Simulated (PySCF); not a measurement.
Gas-phase reaction: 2 Si2H5 + 3 O → (H2SiO)3 + SiH4

Energies from PySCF, thermal terms from the rigid-rotor harmonic-oscillator model, ideal gas at 1 bar. † marks an energy on the PBE0/def2-TZVP geometry and frequencies. MP2 freezes the core. Open shells (unrestricted): Si2H5 (multiplicity 2), O (multiplicity 3); the rest are closed-shell singlets. Spin-orbit splitting is ignored; it lowers the true energy and changes the entropy of O. Si2H5, (H2SiO)3: computed as isolated molecules; such fragments, hydroxides, amides, oligomers or adducts are transient or little studied in the gas. MP2 isn't extrapolated to the basis-set limit.

M06-2X/def2-TZVP† gives ΔH°(298 K) = -2390 kJ.

What do PBE/def2-TZVP†, MP2/def2-TZVPP†, LDA/def2-TZVP† give?

PBE/def2-TZVP†: -2307 kJ; MP2/def2-TZVPP†: -2437 kJ; LDA/def2-TZVP†: -2671 kJ. For scale, ΔH°(298 K) is -2390 kJ at this level, -2368 kJ at ωB97M-V/def2-TZVP†, and runs from -3583 to -1567 kJ over the 18 levels computed.
